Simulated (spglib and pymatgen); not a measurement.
Space group P2₁/m (No. 11); a = 7.6859 Å, b = 6.0699 Å, c = 10.0491 Å, α = γ = 90.00°, β = 90.98°

```json
[
 {"atom": "K", "site": "2e", "symmetry": "m", "x": "0.1410", "y": "0.2500", "z": "0.9162"},
 {"atom": "K", "site": "2e", "symmetry": "m", "x": "0.3076", "y": "0.7500", "z": "0.4181"},
 {"atom": "K", "site": "2e", "symmetry": "m", "x": "0.0016", "y": "0.7500", "z": "0.6927"},
 {"atom": "Nd", "site": "2e", "symmetry": "m", "x": "0.4937", "y": "0.2500", "z": "0.2114"},
 {"atom": "V", "site": "2e", "symmetry": "m", "x": "0.2610", "y": "0.2500", "z": "0.5873"},
 {"atom": "V", "site": "2e", "symmetry": "m", "x": "0.3100", "y": "0.7500", "z": "0.0748"},
 {"atom": "O", "site": "4f", "symmetry": "1", "x": "0.3405", "y": "0.0131", "z": "0.6686"},
 {"atom": "O", "site": "2e", "symmetry": "m", "x": "0.3293", "y": "0.2500", "z": "0.4219"},
 {"atom": "O", "site": "2e", "symmetry": "m", "x": "0.0390", "y": "0.2500", "z": "0.5925"},
 {"atom": "O", "site": "4f", "symmetry": "1", "x": "0.2586", "y": "0.5137", "z": "0.1663"},
 {"atom": "O", "site": "2e", "symmetry": "m", "x": "0.5276", "y": "0.7500", "z": "0.0349"},
 {"atom": "O", "site": "2e", "symmetry": "m", "x": "0.7940", "y": "0.2500", "z": "0.0806"}
]
```

Question: Do the factor-group analysis of the Γ-point phonons.

Answer: Point group 2/m, 28 atoms in the primitive cell, 84 modes. Γ = 26Ag + 16Bg + 16Au + 26Bu. Acoustic: Au + 2Bu. IR active: 15Au + 24Bu. Raman active: 26Ag + 16Bg. Silent: none. (Labels as in phonopy's character tables, standard setting.)

Structure: Materials Project mp-16799, relaxed with DFT. By spglib and pymatgen, symprec 0.01 Å.
